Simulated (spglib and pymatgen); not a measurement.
CdSeO3 structure problem

The cell below is in an arbitrary setting: basis, origin, orientation and order of atoms are not standard.

```cif
data_Cd8O24Se8
_chemical_formula_sum 'Cd8 O24 Se8'
_space_group_name_H-M_alt 'P 1'
_space_group_IT_number 1
_cell_length_a 12.93396
_cell_length_b 15.56656
_cell_length_c 9.40226
_cell_angle_alpha 116.422
_cell_angle_beta 90.000
_cell_angle_gamma 33.811
loop_
_space_group_symop_operation_xyz
  'x, y, z'
loop_
_atom_site_label
_atom_site_type_symbol
_atom_site_fract_x
_atom_site_fract_y
_atom_site_fract_z
_atom_site_occupancy
Cd1 Cd 0.34844 0.66343 0.86146 1
Cd2 Cd 0.99204 0.84173 0.29974 1
Cd3 Cd 0.50242 0.16343 0.86146 1
Cd4 Cd 0.93848 0.57339 0.49434 1
Cd5 Cd 0.44886 0.89509 0.05606 1
Cd6 Cd 0.93868 0.39509 0.05606 1
Cd7 Cd 0.50222 0.34173 0.29974 1
Cd8 Cd 0.09246 0.07339 0.49434 1
O1 O 0.24380 0.92337 0.08036 1
O2 O 0.55220 0.63211 0.21630 1
O3 O 0.88870 0.10471 0.13950 1
O4 O 0.56690 0.17191 0.64556 1
O5 O 0.59861 0.22822 0.45212 1
O6 O 0.35372 0.31345 0.27544 1
O7 O 0.08718 0.42337 0.08036 1
O8 O 0.76513 0.34276 0.51910 1
O9 O 0.19710 0.81345 0.27544 1
O10 O 0.12267 0.72822 0.45212 1
O11 O 0.26700 0.67191 0.64556 1
O12 O 0.31823 0.00860 0.90368 1
O13 O 0.67577 0.39406 0.83670 1
O14 O 0.72107 0.10505 0.91935 1
O15 O 0.07960 0.60471 0.13950 1
O16 O 0.84229 0.50860 0.90368 1
O17 O 0.71983 0.63177 0.43645 1
O18 O 0.87400 0.56491 0.71024 1
O19 O 0.17390 0.06491 0.71024 1
O20 O 0.24655 0.60505 0.91935 1
O21 O 0.71383 0.89406 0.83670 1
O22 O 0.19435 0.13177 0.43645 1
O23 O 0.36130 0.13211 0.21630 1
O24 O 0.72707 0.84276 0.51910 1
Se1 Se 0.00512 0.91524 0.70558 1
Se2 Se 0.59651 0.01772 0.09472 1
Se3 Se 0.84439 0.71910 0.26108 1
Se4 Se 0.09878 0.32158 0.65022 1
Se5 Se 0.43578 0.82158 0.65022 1
Se6 Se 0.54577 0.51772 0.09472 1
Se7 Se 0.34212 0.41524 0.70558 1
Se8 Se 0.89513 0.21910 0.26108 1
```

Q: Find the space group, the conventional cell and the occupied Wyckoff positions.

A: Monoclinic, point group 2/m, Pearson symbol mP40; the primitive cell holds 40 atoms. Sites, in one of the equivalent choices of origin:

Space group P2₁/c (No. 14); a = 5.7601 Å, b = 12.9340 Å, c = 8.6620 Å, α = γ = 90.00°, β = 101.45°

```tsv
atom	site	symmetry	x	y	z
Cd	4e	1	0.3782	0.2551	0.3515
Cd	4e	1	0.8164	0.4230	0.1115
Se	4e	1	0.5832	0.0254	0.2325
Se	4e	1	0.9723	0.1685	0.0192
O	4e	1	0.0323	0.3500	0.3358
O	4e	1	0.2415	0.7373	0.0048
O	4e	1	0.1588	0.5190	0.1332
O	4e	1	0.5384	0.4045	0.2747
O	4e	1	0.4025	0.0783	0.3475
O	4e	1	0.2258	0.2380	0.0856
```

Structure: Materials Project mp-559203, relaxed with DFT. By spglib and pymatgen, symprec 0.01 Å.
